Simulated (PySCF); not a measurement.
Gas-phase reaction: GaHCl₂ + N + H → GaCl₂NH₂

Computed with PySCF and rigid-rotor harmonic-oscillator thermochemistry at 1 bar. † marks an energy on the PBE0/def2-TZVP geometry and frequencies; other levels use their own. MP2 and CCSD(T) freeze the core. 6-31G* has spherical d functions here. Open shells (unrestricted): N (multiplicity 4), H (multiplicity 2); the rest are closed-shell singlets. B3LYP is the form with VWN-RPA correlation. Ga: all electrons, no relativistic terms. GaHCl₂, GaCl₂NH₂: computed as isolated molecules; such fragments, hydroxides, amides, oligomers or adducts are transient or little studied in the gas. MP2 isn't extrapolated to the basis-set limit; its ΔH°(298 K) is -709.1 kJ in def2-SVP and -759.2 kJ in def2-TZVPP. CCSD(T) isn't extrapolated to the basis-set limit; its ΔH°(298 K) is -690.3 kJ in def2-SVP and -736.0 kJ in def2-TZVPP. The harmonic model lacks anharmonicity and excited electronic states, which grow with temperature; levels with a mode under 35 cm⁻¹ are left out. Soft modes under 120 cm⁻¹ make the harmonic entropy rough for GaCl₂NH₂.

```json
[
 {"level": "B3LYP/def2-TZVP†", "ΔE electronic, kJ": "-798", "ΔH°(298 K), kJ": "-757", "ΔS°(298 K), J/K": "-220", "ΔG°(1200 K), kJ": "-485"},
 {"level": "BLYP/def2-TZVP†", "ΔE electronic, kJ": "-804", "ΔH°(298 K), kJ": "-762", "ΔS°(298 K), J/K": "-220", "ΔG°(1200 K), kJ": "-490"},
 {"level": "CCSD(T)/def2-TZVPP†", "ΔE electronic, kJ": "-778", "ΔH°(298 K), kJ": "-736", "ΔS°(298 K), J/K": "-220", "ΔG°(1200 K), kJ": "-464"},
 {"level": "HF/6-31G*", "ΔE electronic, kJ": "-457", "ΔH°(298 K), kJ": "-412", "ΔS°(298 K), J/K": "-232", "ΔG°(1200 K), kJ": "-125"},
 {"level": "MP2/def2-TZVPP†", "ΔE electronic, kJ": "-801", "ΔH°(298 K), kJ": "-759", "ΔS°(298 K), J/K": "-220", "ΔG°(1200 K), kJ": "-487"},
 {"level": "PBE/def2-TZVP†", "ΔE electronic, kJ": "-827", "ΔH°(298 K), kJ": "-785", "ΔS°(298 K), J/K": "-220", "ΔG°(1200 K), kJ": "-513"},
 {"level": "PBE0/def2-TZVP", "ΔE electronic, kJ": "-799", "ΔH°(298 K), kJ": "-758", "ΔS°(298 K), J/K": "-220", "ΔG°(1200 K), kJ": "-486"},
 {"level": "r2SCAN/def2-TZVP†", "ΔE electronic, kJ": "-792", "ΔH°(298 K), kJ": "-751", "ΔS°(298 K), J/K": "-220", "ΔG°(1200 K), kJ": "-479"}
]
```
ΔH° is lowest at PBE/def2-TZVP† and highest at HF/6-31G*. No reference value is set beside these.
